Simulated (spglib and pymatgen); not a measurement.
A powder of TaHg$_{3}$F$_{6}$ is trigonal.

Simulated powder pattern, Mo Kα, λ = 0.71073 Å (kinematic, ideal powder, no thermal factors, no anomalous dispersion; the 18 strongest lines at most, above 1 %, up to 2θ = 45°):

```tsv
2θ (°)	I/Imax (%)
5.44	56
9.17	18
10.67	24
10.88	58
14.25	10
15.93	67
16.36	11
16.84	46
19.33	100
22.90	13
27.17	40
27.77	21
29.90	26
34.06	19
35.62	14
36.89	13
39.24	13
44.49	16
```

Question: What lattice and cell parameters give these lines?

Answer: Centring P, a = b = 5.131 Å, c = 7.495 Å, α = β = 90.00°, γ = 120.00°. Lines: 5.44° (0001), 9.17° (1 0 -1 0), 10.67° (1 0 -1 1), 10.88° (0002), 14.25° (1 0 -1 2), 15.93° (1 1 -2 0), 16.36° (0003), 16.84° (1 1 -2 1)+(2 -1 -1 1), 19.33° (2 -1 -1 2)+(1 1 -2 2), 22.90° (1 1 -2 3)+(2 -1 -1 3), 27.17° (1 1 -2 4)+(2 -1 -1 4), 27.77° (3 0 -3 0), 29.90° (3 0 -3 2), 34.06° (2 2 -4 2)+(4 -2 -2 2), 35.62° (3 0 -3 4), 36.89° (1 1 -2 6)+(2 -1 -1 6), 39.24° (4 -2 -2 4)+(2 2 -4 4), 44.49° (5 -1 -4 2)+(4 1 -5 2). The structure behind the pattern has space group P-31m (No. 162); the lines alone need not fix it.

Structure: Materials Project mp-1207124, relaxed with DFT. (spglib and pymatgen; tolerance 0.01 Å.)
